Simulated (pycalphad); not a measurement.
Computed with pycalphad from the COST 507 light-alloy database (1999), at 1 atm. The data set is of 1999 and partly superseded. Phase fractions are per mole of atoms.

### Question
Give the equilibrium state of Cu-6.8Ni (at.%) at 1390 K.

### Answer
```
T = 1390.00 K, P = 101325 Pa, N = 1 mol of atoms
G = -75765 J/mol, H = 37938 J/mol, S = 81.80 J/(mol K)  (SER reference)
chemical potentials (J/mol): Cu -74624, Ni -91411
phase             fraction      x(Cu)      x(Ni)
LIQUID              0.5082     0.9461     0.0539
FCC_A1              0.4918     0.9175     0.0825
```

FCC_A1 is fcc.
